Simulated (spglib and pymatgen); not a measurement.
# Ca2SiS4 in Pnma

Space group Pnma (No. 62); a = 13.6396 Å, b = 8.1917 Å, c = 6.2185 Å, α = β = γ = 90.00°

```json
[
 {"atom": "Ca", "site": "4a", "symmetry": "-1", "x": "0.0000", "y": "0.0000", "z": "0.0000"},
 {"atom": "Ca", "site": "4c", "symmetry": ".m.", "x": "0.2271", "y": "0.7500", "z": "0.4860"},
 {"atom": "Si", "site": "4c", "symmetry": ".m.", "x": "0.0936", "y": "0.2500", "z": "0.4072"},
 {"atom": "S", "site": "8d", "symmetry": "1", "x": "0.1666", "y": "0.0436", "z": "0.2707"},
 {"atom": "S", "site": "4c", "symmetry": ".m.", "x": "0.0934", "y": "0.2500", "z": "0.7468"},
 {"atom": "S", "site": "4c", "symmetry": ".m.", "x": "0.4477", "y": "0.2500", "z": "0.2204"}
]
```

Problem. List all atoms of the conventional cell.

Solution. 28 atoms, in fractional coordinates:

```tsv
atom	x	y	z
Ca	0.0000	0.0000	0.0000
Ca	0.0000	0.5000	0.0000
Ca	0.5000	0.0000	0.5000
Ca	0.5000	0.5000	0.5000
Ca	0.2271	0.7500	0.4860
Ca	0.2729	0.2500	0.9860
Ca	0.7271	0.7500	0.0140
Ca	0.7729	0.2500	0.5140
Si	0.0936	0.2500	0.4072
Si	0.4064	0.7500	0.9072
Si	0.5936	0.2500	0.0928
Si	0.9064	0.7500	0.5928
S	0.1667	0.0436	0.2707
S	0.1667	0.4564	0.2707
S	0.3333	0.5436	0.7707
S	0.3333	0.9564	0.7707
S	0.6667	0.0436	0.2293
S	0.6667	0.4564	0.2293
S	0.8333	0.5436	0.7293
S	0.8333	0.9564	0.7293
S	0.0934	0.2500	0.7468
S	0.4066	0.7500	0.2468
S	0.5934	0.2500	0.7532
S	0.9066	0.7500	0.2532
S	0.0523	0.7500	0.7204
S	0.4477	0.2500	0.2204
S	0.5523	0.7500	0.7796
S	0.9477	0.2500	0.2796
```

The structure is the DFT-relaxed one (GGA, GGA+U or r2SCAN) of Materials Project entry mp-1194033. Worked out with spglib and pymatgen to 0.01 Å.
